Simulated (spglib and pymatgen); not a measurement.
Space group F-43m (No. 216); a = b = c = 7.2054 Å, α = β = γ = 90.00°

```json
[
 {"atom": "Gd", "site": "4a", "symmetry": "-43m", "x": "0.0000", "y": "0.0000", "z": "0.0000"},
 {"atom": "In", "site": "4d", "symmetry": "-43m", "x": "0.7500", "y": "0.7500", "z": "0.7500"},
 {"atom": "Cu", "site": "16e", "symmetry": ".3m", "x": "0.3755", "y": "0.3755", "z": "0.3755"}
]
```

Task: Describe the stacking of atomic layers parallel to (110) and the surface mesh of an ideal cut.

Result: Surface mesh 5.095 Å × 7.205 Å, angle 90.0°, area 36.71 Å². The stacking repeats (up to a lateral shift) every 2.548 Å. Layers (atoms within 0.1 Å grouped), per mesh:

```csv
layer,height (Å),atoms,gap to next (Å)
1,0.00,Cu2 In Gd,1.27
2,1.27,Cu2,1.27
```

Structure: Materials Project mp-1077293, relaxed with DFT. (spglib and pymatgen; tolerance 0.01 Å.)
